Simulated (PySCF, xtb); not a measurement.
difluoro(methoxymethyl)borane (C2H5BF2O), SMILES COCB(F)F.

GFN2-xTB (xtb) at its own geometry gives an orbital gap of 4.75 eV and a dipole moment of 3.06 D.

Geometry optimised at r2SCAN-D4/def2-SVP. Other conformers were not sampled.

### Question
What does PBE0/def2-TZVP in PySCF give? (An estimate is asked for; the answer gives what the named calculation found.)

### Answer
gap 8.10 eV (levels -7.82 and 0.28 eV), dipole 2.41 D.
